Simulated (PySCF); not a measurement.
C4H11O2Si (SMILES [CH2][Si](C)(OC)OC), doublet, at a GFN2-xTB geometry. Base run: PySCF with SCAN/6-31G.

Here is a job for PySCF.
```python
from pyscf import gto, scf, dft

mol = gto.M(
    atom='''
C    -0.65835587   -0.73432198   -1.77604633
Si   -0.16692379   -0.30798811   -0.03364821
C    -0.07708505   -1.87512626    1.04903813
O     1.23954275    0.53166448   -0.00132016
C     2.49755544    0.13109367   -0.45336822
O    -1.25083646    0.61161405    0.74902571
C    -1.61521584    1.93310563    0.47321147
H    -1.68802669   -0.83536596   -2.07212133
H     0.04332067   -1.08794366   -2.51220971
H     0.26117984   -1.63086485    2.05094404
H     0.61669214   -2.59399222    0.62481155
H    -1.04380904   -2.35707328    1.13132761
H     2.79256428   -0.81936953   -0.00213440
H     3.21647159    0.90112387   -0.17005101
H     2.50245277    0.01830605   -1.54034487
H    -2.15567110    1.99188037   -0.47472399
H    -2.26404350    2.27469779    1.28072755
H    -0.73524029    2.57570009    0.41619484
''',
    basis='6-31g',
    spin=1,
    verbose=5,
)

mf = dft.UKS(mol)
mf.xc = 'scan'
mf.kernel()
```

The base run was repeated with changes; each row names its change, and settings that it needs were set with it.

```json
[
 {"change": "base", "ΔE vs base (mEh)": "0.000", "grid points": "211704", "electrons on the grid": "65.00000"},
 {"change": "grids.prune = dft.gen_grid.treutler_prune", "ΔE vs base (mEh)": "-0.031", "grid points": "183448", "electrons on the grid": "64.99998"},
 {"change": "grids.radi_method = gauss_chebyshev", "ΔE vs base (mEh)": "-2.955", "grid points": "206800", "electrons on the grid": "65.00000"},
 {"change": "grids.radi_method = mura_knowles", "ΔE vs base (mEh)": "1.196", "grid points": "201904", "electrons on the grid": "64.99999"},
 {"change": "grids.prune = off", "ΔE vs base (mEh)": "0.000", "grid points": "336720", "electrons on the grid": "64.99998"},
 {"change": "grids.level = 1", "ΔE vs base (mEh)": "-11.693", "grid points": "64688", "electrons on the grid": "64.99981"},
 {"change": "grids.level = 5", "ΔE vs base (mEh)": "0.685", "grid points": "560360", "electrons on the grid": "65.00000"},
 {"change": "grids.level = 2", "ΔE vs base (mEh)": "-2.116", "grid points": "138272", "electrons on the grid": "64.99998"},
 {"change": "grids.atom_grid = (150, 974)", "ΔE vs base (mEh)": "-0.242", "grid points": "1457400", "electrons on the grid": "65.00000"},
 {"change": "small_rho_cutoff = 0", "ΔE vs base (mEh)": "0.000", "grid points": "211704", "electrons on the grid": "65.00000"},
 {"change": "grids.atom_grid = (99, 590)", "ΔE vs base (mEh)": "1.133", "grid points": "583096", "electrons on the grid": "65.00000"}
]
```

Open shells are given as the SCF converged; they aren't shown to be the lowest states, and a large step between rows can be another state.
